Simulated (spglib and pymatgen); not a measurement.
Simulated powder pattern, Cu Kα1, λ = 1.54056 Å (kinematic, ideal powder, no thermal factors, no anomalous dispersion; the 14 strongest lines at most, above 1 %, up to 2θ = 90°):

```
2θ (°)  I/Imax (%)
------  ----------
19.07           26
21.44           28
27.50          100
29.23           44
31.03           38
32.58           20
33.19           43
39.04           24
39.87           27
39.94           16
45.96           31
46.35           15
51.37           21
57.03           16
```

Question: To which candidate does the pattern belong?
(A) PbBrF, P4/nmm, origin choice 1 (No. 129), a = b = 4.1851 Å, c = 7.6623 Å, α = β = γ = 90.00°
(B) PbIF, P4/nmm, origin choice 1 (No. 129), a = b = 4.2359 Å, c = 9.4597 Å, α = β = γ = 90.00°
(C) CsPbBr3, Pm-3m (No. 221), a = b = c = 5.9486 Å, α = β = γ = 90.00°
(D) PbIBr, Pnma (No. 62), a = 8.9572 Å, b = 4.5184 Å, c = 10.8795 Å, α = β = γ = 90.00°

Answer: D, PbIBr, Pnma (No. 62), a = 8.9572 Å, b = 4.5184 Å, c = 10.8795 Å, α = β = γ = 90.00°

Other candidates: PbIF, DFT-relaxed, Materials Project mp-22969; CsPbBr3, DFT-relaxed, Materials Project mp-600089; PbBrF, DFT-relaxed, Materials Project mp-23008.

The structure is the DFT-relaxed one (GGA, GGA+U or r2SCAN) of Materials Project entry mp-571465. By spglib and pymatgen, symprec 0.01 Å.
